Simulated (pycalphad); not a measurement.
An equivalent pycalphad script:

```python
from pycalphad import Database, equilibrium, calculate, variables as v
import numpy as np
db = Database('COST507.tdb')
comps = ['MG', 'AL', 'CU', 'CR', 'VA']
phases = ['AL11CR2', 'AL13CR2', 'AL4CR', 'AL8CR5_H', 'AL8CR5_L', 'AL9CR4_H', 'AL9CR4_L', 'ALCR2', 'ALCU_DELTA', 'ALCU_EPSILON', 'ALCU_ETA', 'ALCU_PRIME', 'ALCU_THETA', 'ALCU_ZETA', 'ALMG_BETA', 'ALMG_EPS', 'ALMG_GAMMA', 'BCC_A2', 'CUMG2', 'FCC_A1', 'GAMMA_D83', 'GAMMA_H', 'HCP_A3', 'LAVES_C15', 'LAVES_C36', 'LIQUID', 'QPHASE', 'SPHASE', 'TAU', 'VPHASE']
eq = equilibrium(db, comps, phases, {v.X('AL'): 0.0049, v.X('CU'): 0.1, v.X('CR'): 0.0035, v.T: np.arange(1650, 349, -25), v.P: 101325, v.N: 1}, output=['HM', 'SM'])
```

CALPHAD calculation (pycalphad, COST 507 light-alloy database (1999)), 1 atm. No gas phase is included, though pure Mg would boil below 1377 °C. These are 1990s assessments: newer ones move some temperatures and phases. The system is extrapolated from its subsystems; higher-order compounds may be missing. Phase fractions are per mole of atoms. Kinetics are ignored, which matters at the lower temperatures.

Results at three of the temperatures:

```
T = 1500.00 K, P = 101325 Pa, N = 1 mol of atoms
G = -94718 J/mol, H = 43379 J/mol, S = 92.06 J/(mol K)  (SER reference)
chemical potentials (J/mol): Mg -90272, Al -149542, Cu -132571, Cr -69062
phase             fraction      x(Mg)      x(Al)      x(Cu)      x(Cr)
LIQUID              0.9973     0.8940     0.0048     0.1003   0.000949
BCC_A2              0.0027   5.09e-05     0.0428   3.48e-09     0.9572
```

```
T = 1450.00 K, P = 101325 Pa, N = 1 mol of atoms
G = -90144 J/mol, H = 41651 J/mol, S = 90.89 J/(mol K)  (SER reference)
chemical potentials (J/mol): Mg -85760, Al -143570, Cu -127473, Cr -65604
phase             fraction      x(Mg)      x(Al)      x(Cu)      x(Cr)
LIQUID              0.9971     0.8942     0.0048     0.1003   0.000706
BCC_A2              0.0029   5.25e-05     0.0460   2.09e-09     0.9539
```

```
T = 375.00 K, P = 101325 Pa, N = 1 mol of atoms
G = -15425 J/mol, H = -1037 J/mol, S = 38.37 J/(mol K)  (SER reference)
chemical potentials (J/mol): Mg -12482, Al -39497, Cu -40578, Cr -12716
phase             fraction      x(Mg)      x(Al)      x(Cu)      x(Cr)
HCP_A3              0.6998     1.0000   6.05e-06    1.1e-07   4.92e-06
CUMG2               0.2806     0.6667       none     0.3333       none
LAVES_C15           0.0144     0.3333     0.2179     0.4488   2.61e-06
ALCR2               0.0052       none     0.3333       none     0.6667
```

Changes of the phase set, refined by bisection:

| T (°C) | phases above | phases below |
|---|---|---|
| 555.8 | bcc + liquid | bcc + hcp + liquid |
| 483.2 | bcc + hcp + liquid | bcc + CUMG2 + hcp + liquid |
| 481.2 | bcc + CUMG2 + hcp + liquid | bcc + CUMG2 + hcp + LAVES_C15 |
| 237.9 | bcc + CUMG2 + hcp + LAVES_C15 | ALCR2 + CUMG2 + hcp + LAVES_C15 |

Database names, with the compositions (at.%) that they take in these runs: CUMG2: Mg 67 Cu 33; LAVES_C15: Cu 45-47 Mg 33 Al 19-22; ALCR2: Cr 67 Al 33. BCC_A2 is bcc; HCP_A3 is hcp. An entry "none" or "no" means that the model of the phase leaves that element out.
